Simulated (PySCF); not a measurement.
Gas-phase reaction: 4 O2 + C4H8 (isobutene) = 4 HCOOH

Energies from PySCF (xtb for GFN2), thermal terms from the rigid-rotor harmonic-oscillator model, ideal gas at 1 bar. The comparison is the NASA 1993 polynomial table, which mixes measured and estimated data. † marks an energy on the PBE0/def2-TZVP geometry and frequencies; other levels use their own. MP2 freezes the core. 6-31G* has spherical d functions here. Open shells (unrestricted): O2 (multiplicity 3); the rest are closed-shell singlets. GFN2 has no spin-polarisation term. B3LYP is the form with VWN-RPA correlation. MP2 isn't extrapolated to the basis-set limit; its ΔH°(298 K) is -1469.1 kJ in def2-SVP and -1542.0 kJ in def2-TZVPP. The harmonic model lacks anharmonicity and excited electronic states, which grow with temperature; levels with a mode under 35 cm⁻¹ are left out. Internal rotation in C4H8 (isobutene), HCOOH is treated as a harmonic vibration of one conformer, which makes the entropy rough.

```
level            ΔH°(298 K), kJ  minus table  ΔG°(2000 K), kJ
---------------  --------------  -----------  ---------------
table                   -1497.2            -          -1267.0
B3LYP/6-31G*            -1333.6        163.6          -1074.3
GFN2-xTB                -2358.5       -861.3          -2096.8
HF/6-31G*               -1209.8        287.4           -950.4
HF/def2-TZVP†           -1248.4        248.8           -988.9
MP2/def2-TZVPP†         -1542.0        -44.8          -1282.5
PBE/def2-TZVP†          -1380.3        116.9          -1120.8
PBE0/def2-TZVP          -1387.3        109.9          -1127.8
LDA/def2-TZVP†          -1557.1        -59.9          -1297.6
```
